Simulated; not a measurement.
## 2H-TaOSe monolayer in a perpendicular field

Aim: how the 2H-TaOSe monolayer screens a field along its normal, and what the field does to its bands. A positive field points along +c.

Program: an electronic-structure code. Level of theory: plane-wave DFT, PBE-D3(BJ), built-in PAW. Results are calculated unless marked as measured.

This is a report of a sequence of runs, with most program output left out.

## Step 1: The starting structure

The cell holds 3 atoms: 1 Se, 1 Ta and 1 O. Cell: a = 3.247 Å, b = 3.247 Å, c = 37.382 Å, α = 90.0°, β = 90.0°, γ = 120.0°. Vacuum lies along c.

As a file:

```cif
data_structure
_symmetry_space_group_name_H-M 'P 1'
_symmetry_Int_Tables_number 1
_cell_length_a 3.2471
_cell_length_b 3.2471
_cell_length_c 37.3823
_cell_angle_alpha 90.000
_cell_angle_beta 90.000
_cell_angle_gamma 120.000
_cell_volume 341.33
loop_
_atom_site_label
_atom_site_type_symbol
_atom_site_fract_x
_atom_site_fract_y
_atom_site_fract_z
_atom_site_occupancy
Se1 Se 0.33333 0.66667 0.45744 1
Ta2 Ta 0.00000 0.00000 0.51126 1
O3 O 0.33333 0.66667 0.54256 1
```

## Step 2: Relaxation

The starting cell is a guess, so the in-plane lattice and the atoms are relaxed first, with the slab cut off from its images along the normal.

File input.yaml:

```yaml
crystal:
  lattice:
    - [3.24706, 0.0, 0.0]
    - [-1.62353, 2.8120364476, 0.0]
    - [0.0, 0.0, 37.3822861524]
  atoms:
    - { symbol: Se, position: [0.3333333333, 0.6666666667, 0.4574359078] }
    - { symbol: Ta, position: [0.0, 0.0, 0.5112574585], spin: 1.0 }
    - { symbol: O, position: [0.3333333333, 0.6666666667, 0.5425640922] }
  periodic: [true, true, false]
magnetization:
  spin_polarized: true
kpoints:
  mp_grid: { grid: [12, 12, 1] }
hamiltonian:
  xc: pbe
  dispersion: d3bj
scf:
  occupations: { method: fermi_dirac, width: 0.05 }
  convergence: { dr2_threshold: 1.0e-09 }
relax:
  f_tol: 0.004
  max_steps: 90
  cell: {}
output:
  write_potential: true
  write_density: true
  volumetric_format: npy
```

Launch:

```
> dft run input.yaml --threads 4 --pin off --max-ram 6144MiB --backend cpu --events-out ev --progress --plain --runs-dir out
```

Wall time 47 s (4 threads of Intel Xeon Platinum 8375C at 2.90GHz (Ice Lake), shared host); peak memory 0.86 GiB; 2.9 min of CPU time.

Relaxation path:

```csv
step,energy less that of the first step (eV),largest force component (eV/Å),volume (Å³)
1,0.0000,2.7826,341.33
2,-0.5363,1.0752,338.21
3,-0.5767,0.0835,329.91
4,-0.5769,0.0162,330.35
5,-0.5769,0.0006,330.29
6*,-0.5747,0.0006,330.29
7,-0.5747,0.0015,330.09
8*,-0.5747,0.0015,330.09
```

Relaxation steps marked * repeat the geometry before them on a plane-wave basis chosen anew for their cell, so energy and pressure can jump there.

The run keeps the 6 symmetry operations that it works with, so distortions that break them were not tested.

```csv
cell as run,before,after,change
a (Å),3.247,3.193,-1.7 %
b (Å),3.247,3.193,-1.7 %
```

The atoms that moved most (Å, along periodic axes as changes of fractional coordinates times the final cell, across vacuum about the mean position):

```csv
atom,dx,dy,dz,length
Se1,0.000,0.000,0.179,0.179
O3,0.000,0.000,-0.160,0.160
Ta2,0.000,0.000,-0.019,0.019
```

The relaxed structure:

```xyz
3
Lattice="3.1932 0.0000 0.0000 -1.5966 2.7654 0.0000 0.0000 0.0000 37.3823" Properties=species:S:1:pos:R:3
Se    0.0000    1.8436   17.2793
Ta    0.0000    0.0000   19.0925
O     0.0000    1.8436   20.1224
```

Numbers from this step:

```yaml
energy_at_zero_smearing: -15971.3686 eV
total_moment: 0.6112 μB
site_moments: 0.01645, 0.1850, 0.06905 μB
```

Site moment by atom:

```csv
atom,site moment (μB)
Se1,0.016
Ta2,0.185
O3,0.069
```

The lattice constant a goes from 3.247 to 3.193 Å.

## Step 3: Single point, field 0

A sawtooth potential applies the field, turning back in the middle of the vacuum. With the dipole correction the typed value is the field outside the slab. The induced dipole is small, so the SCF threshold is tight.

The cell differs from the one that the last finished run ended in (c 37.382 → 20.843 Å).

File input.yaml:

```yaml
crystal:
  lattice:
    - [3.1931525728, 0.0, 0.0]
    - [-1.5965762864, 2.7653512462, 0.0]
    - [0.0, 0.0, 20.8430372539]
  atoms:
    - { symbol: Se, position: [0.3333333333, 0.6666666667, 0.4317988732], spin: 0.02 }
    - { symbol: Ta, position: [0.0, 0.0, 0.5187917447], spin: 0.18 }
    - { symbol: O, position: [0.3333333333, 0.6666666667, 0.5682011268], spin: 0.07 }
magnetization:
  spin_polarized: true
kpoints:
  mp_grid: { grid: [18, 18, 1] }
  band_path:
    path: [[0, 0, 0], [0.5, 0, 0], [0.33333333, 0.33333333, 0], [0, 0, 0]]
    npoints: 16
hamiltonian:
  xc: pbe
  dispersion: d3bj
scf:
  occupations: { method: fermi_dirac, width: 0.05 }
  convergence: { dr2_threshold: 1.0e-10 }
efield:
  axis: 3
  dipole_correction: true
  ramp_position: 0.97
  ramp_width: 0.06
  amplitude: 0
output:
  dos: { projected: true, e_range: [-6, 5] }
  bader: true
  write_potential: true
  write_density: true
  volumetric_format: npy
  elf: true
```

The job ended after 17 s (4 threads; peak memory 0.79 GiB).

Numbers from this step:

```yaml
energy_at_zero_smearing: -15971.3702 eV
total_moment: 0.6303 μB
site_moments: 0.01639, 0.1909, 0.07180 μB
work_function_upper_face: 5.414 eV
work_function_lower_face: 4.990 eV
dipole_along_the_normal: -0.02070 e·Å
step_between_the_vacuum_levels: 0.4242 eV
```

Running mean over a fixed 2.8 Å (it still follows the layers) of the planar mean; the ramp of the sawtooth is left out. The electron's electrostatic potential energy less the Fermi level by z:

```csv
z (Å),electron's electrostatic potential energy less the Fermi level (eV)
3.0,4.99
3.5,4.99
4.0,4.99
4.5,4.99
5.0,4.99
5.5,4.98
6.0,4.94
6.5,4.76
7.0,3.92
7.5,2.22
8.0,0.335
8.5,-1.53
9.0,-3.84
9.5,-7.34
10.0,-9.74
10.5,-10.7
11.0,-10.4
11.5,-8.68
12.0,-5.47
12.5,-1.30
13.0,2.05
13.5,4.39
14.0,5.26
14.5,5.39
15.0,5.41
15.5,5.41
16.0,5.41
16.5,5.41
17.0,5.41
17.5,5.41
```

The density of states has structure finer than the step of the table below, so its rows give means over 0.25 eV, whole bins alone (the curve runs from -6 to 1.99 eV). Peaks (eV: height): total -5.560: 5.01, -5.170: 7.37, -5.090: 6.17, -4.950: 4.60, -2.220: 7.40, -2.170: 6.40, -0.400: 5.95; up -5.780: 2.38, -5.560: 3.09, -5.170: 5.97, -5.090: 3.58, -2.910: 2.85, -2.220: 5.91, -0.400: 5.95; down -5.610: 2.31, -5.040: 3.59, -4.950: 3.03, -4.680: 2.17, -2.390: 2.32, -2.170: 5.28, 0.090: 3.45.

The density of states by energy, zero at the Fermi level; means over each step; values in states/eV a cell:

```csv
energy (eV),total,up,down
-5.75,3.00,1.88,1.12
-5.50,3.62,1.68,1.93
-5.25,4.03,2.57,1.47
-5.00,4.27,1.67,2.60
-4.75,1.77,0.806,0.966
-4.50,1.78,0.909,0.867
-4.25,1.48,0.621,0.862
-4.00,0.782,0.359,0.423
-3.75,0.807,0.416,0.391
-3.50,0.721,0.365,0.356
-3.25,0.736,0.382,0.354
-3.00,1.72,1.05,0.673
-2.75,0.938,0.322,0.616
-2.50,2.37,1.39,0.986
-2.25,4.36,2.12,2.23
-2.00,1.47,0.587,0.887
-1.75,1.07,0.541,0.525
-1.50,1.52,0.854,0.669
-1.25,1.53,0.681,0.845
-1.00,0.839,0.384,0.454
-0.75,0.487,0.165,0.322
-0.50,1.83,1.80,0.0273
-0.25,1.17,1.13,0.0388
0.00,1.92,0.261,1.66
0.25,1.54,0.198,1.34
0.50,0.440,0.177,0.263
0.75,0.397,0.199,0.199
1.00,0.185,0.00729,0.177
1.25,0.191,0,0.191
1.50,0.00699,0,0.00699
1.75,0,0,0
```

Projected DOS per atom over height of the atomic layer and energy from the Fermi level. Layers: Se Ta O from below.

Ten even steps from '_' (0.00 states/eV) to '@' (3.06 states/eV), each cell a mean:
```
______
______
______
______
__..__
__==..
__==__
__..__
....__
--..__
::..__
##::::
--__..
::____
..____
..____
..____
::__::
..__--
..--@@
::::++
..::--
```
Columns: height of the atomic layer (Å) from 9 to 11.8 (not evenly spaced); rows upwards: energy from the Fermi level (eV) from -5.96 to 1.96.

Projected DOS per atom, spin up over height of the atomic layer and energy from the Fermi level. Layers: Se Ta O from below.

Ten even steps from '_' (0.00 states/eV) to '@' (1.49 states/eV), each cell a mean:
```
______
______
______
______
______
__..__
..%%..
__..__
....__
--::__
::..__
##::::
==....
::____
..____
..____
..____
::__::
..__--
::--@@
::::++
::::==
```
Columns: height of the atomic layer (Å) from 9 to 11.8 (not evenly spaced); rows upwards: energy from the Fermi level (eV) from -5.96 to 1.96.

Projected DOS per atom, spin down over height of the atomic layer and energy from the Fermi level. Layers: Se Ta O from below.

Values in states/eV, 22 rows by 3 columns, each cell a mean:
```
0.00 0.00 0.00
0.00 0.04 0.02
0.01 0.11 0.05
0.01 0.14 0.05
0.04 0.41 0.09
0.14 1.29 0.26
0.00 0.00 0.00
0.12 0.14 0.01
0.31 0.25 0.01
0.46 0.24 0.04
0.35 0.15 0.04
1.25 0.30 0.41
0.50 0.12 0.16
0.48 0.12 0.16
0.23 0.07 0.05
0.24 0.06 0.08
0.23 0.04 0.18
0.33 0.07 0.47
0.20 0.17 0.67
0.30 0.58 1.57
0.40 0.47 0.88
0.22 0.27 0.42
```
Columns: height of the atomic layer (Å) from 9 to 11.8 (not evenly spaced); rows upwards: energy from the Fermi level (eV) from -5.96 to 1.96.

Deep bands are left out, so band numbers here count from the lowest band kept and differ from the log's. The electronic bands at the labelled points (eV, zero at the Fermi level; # counts the bands kept):

```csv
point,up #5,up #6,up #7,up #8,down #5,down #6,down #7,down #8
Γ,-0.78,-0.78,0.89,3.15,-0.59,-0.59,1.37,3.42
halfway,-2.46,-1.25,-0.21,2.44,-2.40,-1.11,0.27,2.64
M,-2.23,-1.33,-0.61,2.69,-2.16,-1.25,-0.10,2.98
halfway,-2.85,-2.23,-0.30,2.39,-2.72,-2.15,0.22,2.75
K,-3.93,-2.25,-0.40,2.07,-3.85,-2.18,0.19,2.44
halfway,-2.57,-1.82,-0.26,2.43,-2.49,-1.70,0.22,2.67
Γ,-0.78,-0.78,0.89,3.15,-0.59,-0.59,1.37,3.42
```

Spin density in the ca plane at fractional y = 0.667, with atoms of Se and O within 0.2 Å of it.

Ten even steps from '0' (-0.34 × 1e-2 e/Å³) to '9' (8.62 × 1e-2 e/Å³), each cell a mean:
```
00000000000000000002784100000000000000000000
00000000000000000002784100000000000000000000
00000000000000000002552100000000000000000000
00000000000000000001111221000000000000000000
00000000000000000000003893000000000000000000
00000000000000000000003993000000000000000000
00000000000000000001111231000000000000000000
00000000000000000002442110000000000000000000
```
Columns run along c (16.0 Å, from fractional 0.16 to 0.93 of the cell), rows up along a (3.2 Å). Atoms in or near the plane, at fractional coordinates: Se at (0.43, 0.33), O at (0.57, 0.33).

Electrostatic potential energy in the ca plane at fractional y = 0.667, with atoms of Se and O within 0.2 Å of it. With pseudopotentials it is smooth inside the atoms' cores, unlike the true potential.

Values in eV, 5 rows by 16 columns, each cell a mean:
```
  5   5   5   5   5   4   3   0 -11 -14   1   4   5   5   5   5
  5   5   5   5   5   4  -1  -7  -7  -9   1   5   5   5   5   5
  5   5   5   5   5   4 -10 -15  -5 -10 -11   5   5   5   5   5
  5   5   5   5   5   4 -11 -12  -6 -12 -15   5   5   5   5   5
  5   5   5   5   5   4  -5 -13  -6  -7  -1   5   5   5   5   5
```
Columns run along c (16.0 Å, from fractional 0.09 to 0.86 of the cell; values clipped at the 3rd and 97th percentile), rows up along a (3.2 Å). Atoms in or near the plane, at fractional coordinates: Se at (0.43, 0.33), O at (0.57, 0.33).

ELF of down spins in the ca plane at fractional y = 0.667, with atoms of Se and O within 0.2 Å of it. It is the smooth field of the valence electrons, not physical close to the nuclei.

Ten even steps from '0' (0.00) to '9' (0.89), each cell a mean:
```
00000000000001234421332110000000000000000000
00000000000001123321332100000000000000000000
00000000000246777762112454210000000000000000
00000000013689987884136898631000000000000000
00000000025899953675248679852000000000000000
00000000025899942575258669852000000000000000
00000000013689987885137898741000000000000000
00000000001257788863112565310000000000000000
```
Columns run along c (16.0 Å, from fractional 0.16 to 0.93 of the cell), rows up along a (3.2 Å). Atoms in or near the plane, at fractional coordinates: Se at (0.43, 0.33), O at (0.57, 0.33).

The work function of the upper face is 5.41 eV.

## Step 4: Atoms held, field 0.1 V/Å

Edit input.yaml of step 3 so:

```diff
@@ -25,8 +25,6 @@
   dipole_correction: true
-  ramp_position: 0.97
-  ramp_width: 0.06
-  amplitude: 0
+  ramp_position: 0.9218
+  ramp_width: 0.131
+  amplitude: 0.1
 output:
-  dos: { projected: true, e_range: [-6, 5] }
-  bader: true
   write_potential: true
@@ -34,2 +32 @@
   volumetric_format: npy
-  elf: true
```

Elapsed: 10 s, on 4 threads; peak memory 0.77 GiB.

The dipole is 0.00121 e·Å, 0.0219 e·Å from its value without field.

## Step 5: Atoms held, field -0.1 V/Å

Edit input.yaml of step 4 so:

```diff
@@ -27,3 +27,3 @@
   ramp_width: 0.131
-  amplitude: 0.1
+  amplitude: -0.1
 output:
```

Elapsed: 10 s, on 4 threads; peak memory 0.75 GiB.

The dipole is -0.0426 e·Å, -0.0219 e·Å from its value without field.

## Step 6: Single point, field 0.2 V/Å

Edit input.yaml of step 5 so:

```diff
@@ -27,3 +27,3 @@
   ramp_width: 0.131
-  amplitude: -0.1
+  amplitude: 0.2
 output:
```

Wall time 11 s (4 threads); peak memory 0.76 GiB; 41 s of CPU time.

The dipole is 0.0231 e·Å, 0.0439 e·Å from its value without field.

## Step 7: Single point, field -0.2 V/Å

Edit input.yaml of step 6 so:

```diff
@@ -27,3 +27,3 @@
   ramp_width: 0.131
-  amplitude: 0.2
+  amplitude: -0.2
 output:
```

It took 10 s on 4 threads; peak memory 0.78 GiB; 40 s of CPU time.

The dipole is -0.0645 e·Å, -0.0438 e·Å from its value without field.

## Step 8: Atoms held, field 0.35 V/Å

Edit input.yaml of step 7 so:

```diff
@@ -25,6 +25,8 @@
   dipole_correction: true
-  ramp_position: 0.9218
-  ramp_width: 0.131
-  amplitude: -0.2
+  ramp_position: 0.8937
+  ramp_width: 0.1872
+  amplitude: 0.35
 output:
+  dos: { projected: true, e_range: [-6, 5] }
+  bader: true
   write_potential: true
@@ -32 +34,2 @@
   volumetric_format: npy
+  elf: true
```

Wall time 18 s (4 threads); peak memory 0.78 GiB; 69 s of CPU time.

The dipole is 0.0561 e·Å, 0.0768 e·Å from its value without field.

## Step 9: Response, atoms held

This step: plane-wave DFT, PBE-D3(BJ), built-in PAW; response to a field along the normal, atoms held.

The dipoles give the slope, and the difference of two potentials shows where the field is screened.

Numbers from this step:

```
equivalent conductor thickness p/(ε₀AE) : 4.489 Å
distance between the outer atoms        : 2.843 Å
```

Dipole of the cell against applied field:

```csv
applied field (V/Å),dipole of the cell (e·Å)
-0.200,-0.0645
-0.100,-0.0426
0.000,-0.0207
0.100,0.00121
0.200,0.0231
0.350,0.0561
```

The total moment by applied field:

```csv
applied field (V/Å),total moment (μB)
-0.200,0.631
-0.100,0.631
0.000,0.630
0.100,0.630
0.200,0.629
0.350,0.629
```

Local field over the applied field, running mean. From the potentials at -0.1 and 0.1 V/Å; running mean over 2.5 Å. The local field over applied field by z:

```csv
z (Å),local field over applied field
4.5,0.999
5.0,0.996
5.5,0.988
6.0,0.965
6.5,0.907
7.0,0.790
7.5,0.627
8.0,0.448
8.5,0.267
9.0,0.128
9.5,0.0660
10.0,0.0460
10.5,0.0581
11.0,0.120
11.5,0.227
12.0,0.368
12.5,0.540
13.0,0.712
13.5,0.853
14.0,0.943
14.5,0.982
15.0,0.995
15.5,0.999
16.0,1.000
16.5,1.000
```

Electrons, planar mean, per unit field. Table of induced electron density by z:

```csv
z (Å),induced electron density (e/Å³ per V/Å)
4.5,4.2e-6
5.0,1.5e-5
5.5,5.0e-5
6.0,1.6e-4
6.5,4.7e-4
7.0,0.00124
7.5,0.00272
8.0,0.00362
8.5,0.00157
9.0,0.00100
9.5,7.4e-4
10.0,-0.00146
10.5,-3.0e-4
11.0,6.4e-4
11.5,-0.00183
12.0,-0.00165
12.5,-0.00363
13.0,-0.00211
13.5,-7.8e-4
14.0,-2.5e-4
14.5,-7.1e-5
15.0,-1.9e-5
15.5,-4.9e-6
16.0,-1.3e-6
16.5,-3.0e-7
```

By hand: between -0.1 and 0.1 V/Å the dipole changes by 0.04381 e·Å, a slope of 0.2190 e·Å²/V. A perfect conductor of thickness t has p = ε₀AEt, so t = 180.95 × 0.2190 / 8.830 = 4.49 Å (e/ε₀ = 180.95 V·Å, A in Å²).

The induced dipole is that of a conductor 4.49 Å thick.

## Step 10: Relaxing in the field, field 0.1 V/Å

This step: plane-wave DFT, PBE-D3(BJ), built-in PAW.

Now the atoms may follow the field. A weak field makes forces of meV/Å to tens of meV/Å, so the force tolerance is set well below the usual one.

input.yaml, the sections that differ from step 8:

```yaml
kpoints:
  mp_grid: { grid: [12, 12, 1] }
efield:
  axis: 3
  dipole_correction: true
  ramp_position: 0.9218
  ramp_width: 0.131
  amplitude: 0.1
relax:
  f_tol: 0.001
  max_steps: 60
output:
  write_potential: true
  write_density: true
  volumetric_format: npy
# crystal, magnetization, hamiltonian, scf: as in step 8
```

Wall time 10 s (4 threads); peak memory 0.64 GiB.

Hardly anything moved in the relaxation; the energy changed by under 0.2 meV an atom.

Numbers from this step:

| Quantity | Value |
| --- | --- |
| energy at zero smearing | -15971.3687 eV |
| total moment | 0.6089 μB |
| site moments | 0.01638, 0.1839, 0.06913 μB |
| dipole along the normal | 0.002043 e·Å |

The relaxation took 3 steps and lowered the energy by 3.8e-5 eV; the largest force on the free atoms ends at 5.8e-4 eV/Å.

The dipole is 0.00204 e·Å, 0.0227 e·Å from its value without field.

## Step 11: Field on, atoms free, field -0.1 V/Å

The opposite sign, again from the field-free geometry; the difference of the two cancels what relaxes without a field.

Edit input.yaml of step 10 so:

```diff
@@ -24,3 +24,3 @@
   ramp_width: 0.131
-  amplitude: 0.1
+  amplitude: -0.1
 relax:
```

Run time: 12 s. Hardware: 4 threads; peak memory 0.64 GiB.

Hardly anything moved in the relaxation; the energy changed by under 0.2 meV an atom.

This step gave:

```yaml
energy_at_zero_smearing: -15971.3729 eV
total_moment: 0.6136 μB
site_moments: 0.01654, 0.1861, 0.06899 μB
dipole_along_the_normal: -0.04330 e·Å
```

The relaxation took 4 steps and lowered the energy by 3.8e-5 eV; the largest force on the free atoms ends at 4.0e-4 eV/Å.

The dipole is -0.0433 e·Å, -0.0226 e·Å from its value without field.

(Continued in part 2 of 2.)

[Logs are printed without paths, hosts, clocks, repeated set-up lines and the standing remarks that a program may print on its own settings, such as how far it seeks lower states.]

[Hosts, paths, dates, database ids (printed as entryN), source tags and the programs' standing remarks are cut or masked in the printed files.]

[Maps of the electrostatic potential energy from the program leave out the sawtooth potential of an applied field or a dipole correction, so their vacuum need not be flat; planar profiles and work functions include it.]
